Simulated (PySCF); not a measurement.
Gas-phase reaction: 3 Si(OH)4 + 3 Si ⇌ 6 H2SiO + 2 O3

Energies from PySCF, thermal terms from the rigid-rotor harmonic-oscillator model, ideal gas at 1 bar. † marks an energy on the PBE0/def2-TZVP geometry and frequencies; other levels use their own. MP2 and CCSD(T) freeze the core. Open shells (unrestricted): Si (multiplicity 3); the rest are closed-shell singlets. Spin-orbit splitting is ignored; it lowers the true energy and changes the entropy of Si. H2SiO: computed as isolated molecules; such fragments, hydroxides, amides, oligomers or adducts are transient or little studied in the gas. MP2 isn't extrapolated to the basis-set limit. CCSD(T) isn't extrapolated to the basis-set limit. Strong static correlation: O3. Warning, large T1 diagnostic: H2SiO, O3 (CCSD(T)/def2-SVP†).

```json
[
 {"level": "CCSD(T)/def2-SVP†", "ΔH°(298 K), kJ": "2266"},
 {"level": "MP2/def2-SVP†", "ΔH°(298 K), kJ": "…"},
 {"level": "PBE/def2-TZVP†", "ΔH°(298 K), kJ": "…"},
 {"level": "PBE0/def2-SVP†", "ΔH°(298 K), kJ": "2317"},
 {"level": "PBE0/def2-TZVP", "ΔH°(298 K), kJ": "2333"},
 {"level": "r2SCAN/def2-TZVP†", "ΔH°(298 K), kJ": "…"}
]
```

Problem. Some entries are withheld; supply them.

Solution. 
- MP2/def2-SVP†, ΔH°(298 K), kJ: 2241
- PBE/def2-TZVP†, ΔH°(298 K), kJ: 1990
- r2SCAN/def2-TZVP†, ΔH°(298 K), kJ: 2241
